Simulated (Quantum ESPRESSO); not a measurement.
```yaml
crystal:
  lattice:
    - [0.00000, 4.81064, 4.81064]
    - [4.81064, 0.00000, 4.81064]
    - [4.81064, 4.81064, 0.00000]
  atoms:
    - { symbol: K, position: [0.50000, 0.50000, 0.50000] }
    - { symbol: Cs, position: [0.75000, 0.75000, 0.75000] }
    - { symbol: Cs, position: [0.25000, 0.25000, 0.25000] }
    - { symbol: Y, position: [0.00000, 0.00000, 0.00000] }
    - { symbol: F, position: [0.77180, 0.22820, 0.22820] }
    - { symbol: F, position: [0.22820, 0.77180, 0.77180] }
    - { symbol: F, position: [0.22820, 0.77180, 0.22820] }
    - { symbol: F, position: [0.77180, 0.22820, 0.77180] }
    - { symbol: F, position: [0.22820, 0.22820, 0.77180] }
    - { symbol: F, position: [0.77180, 0.77180, 0.22820] }
```
Geometry: a computed entry of the Materials Project; it was not checked against measured cells. It is Cs2KYF6 in Fm-3m; whether this form has been observed was not checked. Stability against distortions was not tested. Forces on the atoms reach 0.15 eV/Å at this level. The run has no spin polarisation.

A lattice sum over point charges, one formal value an element (Cs +1, K +1, Y +3, F -1), with no Sternheimer factor, costs far less than a self-consistent run. Taken along the main axis of each site's self-consistent tensor, it gives:

| site | V along that axis, point charges (a.u.) |
|---|---|
| F (atoms 5, 6, 7, 8, 9, 10) | 0.072 |

### Question
How do the values of the PAW reconstruction of the field gradient on a scalar-relativistic PBE ground state (a modified build of Quantum ESPRESSO, JTH datasets) compare?

### Answer
| site | Vzz, PAW (a.u.) | PAW over point charges |
|---|---|---|
| F | 0.064 | 0.9 |
  Cores are frozen. Against all-electron runs on small test molecules, this scheme's |Vzz| missed by −6 to +4 % (−29 % in KF) on F.
